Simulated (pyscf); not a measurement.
Elementary routes open to `[SiH3][SH]` + `[OH][SiH3]` in the gas phase (singlet surface):
A. `[SiH3][S][SiH3]` + `[OH2]` (O–Si, H–S broken; S–Si, H–O formed)
B. `[SiH3][O][SiH3]` + `[SH2]` (S–Si, H–O broken; O–Si, H–S formed)

Structures and frequencies: ωB97X-D3(BJ)/def2-SVP in PySCF.

Task: Rank the routes by free-energy barrier at 900 K, lowest first, for ωB97M-D3(BJ)/def2-TZVP energies (ideal gas, 1 atm, RRHO with modes under 100 cm⁻¹ raised to 100, one conformer, R ln 2 for chiral ones without a mode under 150 cm⁻¹).

Result: B (2.49 eV), A (2.79 eV)

Route B is the fastest of these, ahead of the next by 0.30 eV. The most stable products are those of B (ΔG = -0.51 eV), so kinetics and thermodynamics agree. At 298 K B is still the fastest. A: On the reactant side the descent ends in a complex (not fully relaxed), 0.20 eV under the separated species and 1.29 eV under the saddle at ωB97X-D3(BJ)/def2-TZVP. B: On the reactant side the descent ends in a complex (not fully relaxed), 0.22 eV under the separated species and 1.11 eV under the saddle at ωB97X-D3(BJ)/def2-TZVP. Only these routes are compared; each barrier is that of the saddle found, and lower ones may exist.
